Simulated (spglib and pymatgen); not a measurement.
**MgVF6: a form to analyse**

Here is the system:

```xyz
8
Lattice="2.5266 1.4587 4.4373 -2.5266 1.4587 4.4373 0.0000 -2.9174 4.4373" Properties=species:S:1:pos:R:3 pbc="T T T"
Mg     0.0000     0.0000     6.6560
V      2.5266     1.4587     4.4373
F      1.5882     0.2816     5.5119
F     -1.5882    -0.2816     7.8001
F     -1.0380     1.2346     5.5119
F      1.0380    -1.2346     7.8001
F     -0.5502    -1.5162     5.5119
F      0.5502     1.5162     7.8001
```

Determine the space group and list the independent atoms.

Trigonal, point group -3, Pearson symbol hR8; the primitive cell holds 8 atoms. Sites, in one of the equivalent choices of origin:

Space group R-3, hexagonal axes (No. 148); a = 5.0531 Å, b = 5.0531 Å, c = 13.3120 Å, α = 90.00°, β = 90.00°, γ = 120.00°

```
atom  site  symmetry       x       y       z
----  ----  --------  ------  ------  ------
Mg      3b       -3.  0.0000  0.0000  0.5000
V       3a       -3.  0.0000  0.0000  0.0000
F      18f         1  0.3977  0.0131  0.2526
```

Structure: Materials Project mp-1446092, relaxed with DFT. (spglib and pymatgen; tolerance 0.01 Å.)
